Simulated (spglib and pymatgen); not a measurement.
An unreduced description of a crystal follows.

```cif
data_H12Al2K4Li2
_chemical_formula_sum 'Al2 H12 K4 Li2'
_space_group_name_H-M_alt 'P 1'
_space_group_IT_number 1
_cell_length_a 27.04360
_cell_length_b 9.56678
_cell_length_c 5.54840
_cell_angle_alpha 73.143
_cell_angle_beta 90.000
_cell_angle_gamma 19.563
loop_
_space_group_symop_operation_xyz
  'x, y, z'
loop_
_atom_site_label
_atom_site_type_symbol
_atom_site_fract_x
_atom_site_fract_y
_atom_site_fract_z
_atom_site_occupancy
Al1 Al 0.66210 0.52246 0.41895 1
Al2 Al 0.16210 0.52246 0.41895 1
H1 H 0.76706 0.08964 0.41895 1
H2 H 0.42708 0.61569 0.87233 1
H3 H 0.33423 0.38811 0.98612 1
H4 H 0.76706 0.08964 0.85177 1
H5 H 0.55715 0.95529 0.41895 1
H6 H 0.97370 0.97585 0.96556 1
H7 H 0.97370 0.97585 0.41895 1
H8 H 0.89712 0.42923 0.96556 1
H9 H 0.35051 0.06908 0.41895 1
H10 H 0.98997 0.65681 0.85177 1
H11 H 0.35051 0.06908 0.87233 1
H12 H 0.55715 0.95529 0.98612 1
K1 K 0.44862 0.52246 0.41895 1
K2 K 0.03501 0.52246 0.41895 1
K3 K 0.87559 0.52246 0.41895 1
K4 K 0.28920 0.52246 0.41895 1
Li1 Li 0.75423 0.52246 0.41895 1
Li2 Li 0.56997 0.52246 0.41895 1
```

Reduce this cell to its standard setting and name the space group.

Trigonal, point group -3m, Pearson symbol hR20; the primitive cell holds 20 atoms. Sites, in one of the equivalent choices of origin:

Space group R-3m, hexagonal axes (No. 166); a = b = 5.5484 Å, c = 27.0436 Å, α = β = 90.00°, γ = 120.00°

| atom | site | symmetry | x | y | z |
|---|---|---|---|---|---|
| K | 6c | 3m | 0.0000 | 0.0000 | 0.1271 |
| K | 6c | 3m | 0.0000 | 0.0000 | 0.2865 |
| Li | 6c | 3m | 0.0000 | 0.0000 | 0.4079 |
| Al | 3a | -3m | 0.0000 | 0.0000 | 0.0000 |
| Al | 3b | -3m | 0.0000 | 0.0000 | 0.5000 |
| H | 18h | .m | 0.1511 | 0.3023 | 0.0373 |
| H | 18h | .m | 0.0448 | 0.5224 | 0.1273 |

The structure is the DFT-relaxed one (GGA, GGA+U or r2SCAN) of Materials Project entry mp-23774. By spglib and pymatgen, symprec 0.01 Å.
